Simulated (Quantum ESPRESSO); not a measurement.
```xyz
10
Lattice="0.0000 5.7992 5.7992 5.7992 0.0000 5.7992 5.7992 5.7992 0.0000" Properties=species:S:1:pos:R:3 pbc="T T T"
Cs     8.6989     8.6989     8.6989
Cs     2.8996     2.8996     2.8996
Rb     5.7992     5.7992     5.7992
Sb     0.0000     0.0000     0.0000
Cl     2.6653     5.7992     5.7992
Cl     8.9332     5.7992     5.7992
Cl     5.7992     2.6653     5.7992
Cl     5.7992     8.9332     5.7993
Cl     5.7992     5.7992     2.6653
Cl     5.7992     5.7992     8.9332
```
Geometry: a computed entry of the Materials Project; it was not checked against measured cells. It is Cs2RbSbCl6 in Fm-3m; whether this form has been observed was not checked. Stability against distortions was not tested.

A lattice sum over point charges, one formal value an element (Cs +1, Rb +1, Sb +3, Cl -1), with no Sternheimer factor, costs far less than a self-consistent run. Taken along the main axis of each site's self-consistent tensor, it gives:

```json
[
 {"site": "Cl (atoms 5, 6, 7, 8, 9, 10)", "V along that axis, point charges (a.u.)": "0.040"}
]
```

Problem. How do the values of PBE PAW (JTH datasets; density from pw.x of a modified build of Quantum ESPRESSO, gradients reconstructed from it by a script) compare?

Solution. 
```csv
site,"Vzz, PAW (a.u.)",PAW over point charges
Cl,0.979,24
```
  Cores are frozen. Against all-electron runs on small test molecules, this scheme's |Vzz| missed by −3 to −9 % on Cl.
